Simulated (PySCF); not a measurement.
Gas-phase reaction: c-Si3H6 + 3 H2 + 3 Si(CH3)4 = 6 ethylsilane

Computed with PySCF and rigid-rotor harmonic-oscillator thermochemistry at 1 bar. † marks an energy on the PBE0/def2-TZVP geometry and frequencies. MP2 freezes the core. All species are closed-shell singlets. c-Si3H6: computed as isolated molecules; such fragments, hydroxides, amides, oligomers or adducts are transient or little studied in the gas. MP2 isn't extrapolated to the basis-set limit.

LDA/def2-TZVP† gives ΔH°(298 K) = 175 kJ.

### Question
What do MP2/def2-SVP†, r2SCAN/def2-TZVP†, ωB97M-V/def2-TZVP† give?

### Answer
MP2/def2-SVP†: 66 kJ; r2SCAN/def2-TZVP†: 197 kJ; ωB97M-V/def2-TZVP†: 154 kJ. For scale, ΔH°(298 K) is 175 kJ at this level, 154 kJ at ωB97M-V/def2-TZVP†, and runs from -600 to 197 kJ over the 18 levels computed.
